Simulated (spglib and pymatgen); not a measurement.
Space group P4/nmm, origin choice 1 (No. 129); a = b = 4.075 Å, c = 9.717 Å, α = β = γ = 90.00°

| atom | site | symmetry | x | y | z |
|---|---|---|---|---|---|
| Dy | 2c | 4mm | 0.5000 | 0.0000 | 0.2533 |
| Si | 2b | -4m2 | 0.5000 | 0.5000 | 0.5000 |
| Si | 2c | 4mm | 0.0000 | 0.5000 | 0.1308 |
| Ir | 2a | -4m2 | 0.0000 | 0.0000 | 0.0000 |
| Ir | 2c | 4mm | 0.0000 | 0.5000 | 0.3711 |

Task: What layers does a cut along (110) meet, and what is the surface unit cell?

Result: Surface mesh 5.762 Å × 9.717 Å, angle 90.0°, area 56.00 Å². The stacking repeats (up to a lateral shift) every 2.881 Å. Layers (atoms within 0.1 Å grouped), per mesh:

```tsv
layer	height (Å)	atoms	gap to next (Å)
1	0.00	Dy2 Ir2 Si2	1.44
2	1.44	Ir2 Si2	1.44
```

Structure: Materials Project mp-1079089, relaxed with DFT. Analysis: spglib and pymatgen, 0.01 Å.
